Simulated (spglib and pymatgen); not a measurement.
Space group Pnma (No. 62); a = 14.428 Å, b = 9.845 Å, c = 9.183 Å, α = β = γ = 90.00°

```json
[
 {"atom": "K", "site": "8d", "symmetry": "1", "x": "0.1734", "y": "0.0029", "z": "0.9449"},
 {"atom": "Nd", "site": "4c", "symmetry": ".m.", "x": "0.0058", "y": "0.2500", "z": "0.4183"},
 {"atom": "I", "site": "4c", "symmetry": ".m.", "x": "0.1815", "y": "0.2500", "z": "0.6297"},
 {"atom": "I", "site": "8d", "symmetry": "1", "x": "0.0779", "y": "0.5462", "z": "0.3314"},
 {"atom": "I", "site": "4c", "symmetry": ".m.", "x": "0.0074", "y": "0.2500", "z": "0.0658"},
 {"atom": "I", "site": "4c", "symmetry": ".m.", "x": "0.2919", "y": "0.2500", "z": "0.1647"}
]
```

Treat the ions as point charges K +1, Nd +3, I -1: what are the Madelung potentials and the lattice sum per formula unit?

Ewald energy -54.35 eV per K2NdI5 (-5244 kJ/mol). Potentials: K (8d) -7.98 V, Nd (4c) -18.18 V, I (4c at 0.181, 0.250, 0.630) 7.14 V, I (8d) 8.28 V, I (4c at 0.007, 0.250, 0.066) 6.77 V, I (4c at 0.292, 0.250, 0.165) 7.74 V (zero of potential: the cell average). This is the point-charge term alone, without repulsion, polarisation or covalency.

Coordinates from mp-1211886 of the Materials Project (computed, not measured). By spglib and pymatgen, symprec 0.01 Å.
